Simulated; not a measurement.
Some atoms of an NVE trajectory of LiCl (rock salt), cell Li32Cl32, with the crystal as the starting point [in the run: it stayed crystalline; mean temperature 296 K (target 300 K); density 1.94 g/cm³, volume +7 % from the start crystal's]; time step 1.5 fs, velocity Verlet. Calculation: PBE (plane waves, PAW). On the run's last frame a denser k-mesh moved the forces by 0.004 eV/Å rms, the static pressure by -0.14 GPa and the free energy by -4 meV/atom, which is about how far such values are converged.

```csv
atom,mass (u),x y z (Å),v (Å/fs),F (eV/Å)
Li4,6.940,2.55986 2.59711 -0.08871,-0.004714 -0.001207 0.002944,0.0742 0.1948 0.6785
Cl5,35.450,2.36423 0.20249 0.09079,0.000712 0.001048 -0.004979,0.2838 -0.0519 0.4473
Li18,6.940,0.15616 8.18328 2.60789,-0.009737 0.005801 0.000162,0.0614 -0.1499 -0.1216
Cl24,35.450,-0.03735 7.89671 0.06325,0.001533 0.002757 0.001836,-0.1240 0.2336 0.0242
Li28,6.940,2.63618 8.22136 5.47877,-0.004616 -0.004502 0.006585,0.0346 -0.1129 0.0092
Li36,6.940,7.85654 2.93901 0.11209,-0.010035 0.000966 0.002549,-0.1292 0.0302 0.1074
Li41,6.940,5.16799 0.43326 5.22055,-0.006726 -0.009413 -0.009196,-0.1194 -0.3424 0.2203
Cl46,35.450,7.88012 2.87908 7.83336,-0.000717 -0.001827 -0.002372,-0.2595 -0.3340 -0.0056
```

Q: Give their positions one step later.

A: x' = x + vΔt + FΔt²/(2m), with 1 eV/(Å·u) = 0.0096485 Å/fs².
```json
[
 {"atom": "Li4", "x' y' z' (Å)": "2.55290 2.59560 -0.08323"},
 {"atom": "Cl5", "x' y' z' (Å)": "2.36539 0.20404 0.08346"},
 {"atom": "Li18", "x' y' z' (Å)": "0.14165 8.19175 2.60794"},
 {"atom": "Cl24", "x' y' z' (Å)": "-0.03508 7.90091 0.06601"},
 {"atom": "Li28", "x' y' z' (Å)": "2.62931 8.21443 5.48866"},
 {"atom": "Li36", "x' y' z' (Å)": "7.84129 2.94050 0.11608"},
 {"atom": "Li41", "x' y' z' (Å)": "5.15772 0.41861 5.20710"},
 {"atom": "Cl46", "x' y' z' (Å)": "7.87896 2.87623 7.82981"}
]
```
